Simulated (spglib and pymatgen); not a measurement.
Space group Cmcm (No. 63); a = 6.224 Å, b = 13.138 Å, c = 6.522 Å, α = β = γ = 90.00°

| atom | site | symmetry | x | y | z |
|---|---|---|---|---|---|
| K | 4c | m2m | 0.0000 | 0.2437 | 0.7500 |
| K | 4c | m2m | 0.0000 | 0.4403 | 0.2500 |
| Sb | 4c | m2m | 0.0000 | 0.0882 | 0.2500 |
| F | 16h | 1 | 0.2372 | 0.1189 | 0.0334 |
| F | 4c | m2m | 0.0000 | 0.2372 | 0.2500 |

Question: Decompose the zone-centre vibrations into irreducible representations and say which are IR or Raman active.

Answer: Point group mmm, 16 atoms in the primitive cell, 48 modes. Γ = 7Ag + 7B1g + 3B2g + 7B3g + 3Au + 7B1u + 7B2u + 7B3u. Acoustic: B1u + B2u + B3u. IR active: 6B1u + 6B2u + 6B3u. Raman active: 7Ag + 7B1g + 3B2g + 7B3g. Silent: 3Au. (Labels as in phonopy's character tables, standard setting.)

The structure is the DFT-relaxed one (GGA, GGA+U or r2SCAN) of Materials Project entry mp-3379. (spglib and pymatgen; tolerance 0.01 Å.)
